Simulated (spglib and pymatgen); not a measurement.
Simulated powder pattern, Cu Kα1, λ = 1.54056 Å (kinematic, ideal powder, no thermal factors, no anomalous dispersion; the 14 strongest lines at most, above 1 %, up to 2θ = 90°):

| 2θ (°) | I/Imax (%) |
|---|---|
| 20.19 | 46 |
| 22.38 | 9.0 |
| 27.99 | 100 |
| 35.35 | 12 |
| 40.52 | 36 |
| 41.04 | 14 |
| 44.24 | 18 |
| 45.68 | 23 |
| 53.59 | 34 |
| 55.26 | 8.1 |
| 59.04 | 22 |
| 63.45 | 14 |
| 63.97 | 7.8 |
| 81.62 | 8.9 |

Task: To which candidate does the pattern belong?
A) LiAlPdF6, P-31c (No. 163), a = b = 5.0746 Å, c = 9.2464 Å, α = β = 90.00°, γ = 120.00°
B) LiYbAlF6, P-31c (No. 163), a = b = 5.0457 Å, c = 9.5772 Å, α = β = 90.00°, γ = 120.00°
C) SrLiAlF6, P-31c (No. 163), a = b = 5.0404 Å, c = 10.2466 Å, α = β = 90.00°, γ = 120.00°
D) LiCaAlF6, P-31c (No. 163), a = b = 5.0832 Å, c = 9.7496 Å, α = β = 90.00°, γ = 120.00°

Result: A, LiAlPdF6, P-31c (No. 163), a = b = 5.0746 Å, c = 9.2464 Å, α = β = 90.00°, γ = 120.00°

Other candidates: SrLiAlF6, DFT-relaxed, Materials Project mp-6591; LiCaAlF6, DFT-relaxed, Materials Project mp-6134; LiYbAlF6, DFT-relaxed, Materials Project mp-10103.

Structure: Materials Project mp-9055, relaxed with DFT. (spglib and pymatgen; tolerance 0.01 Å.)
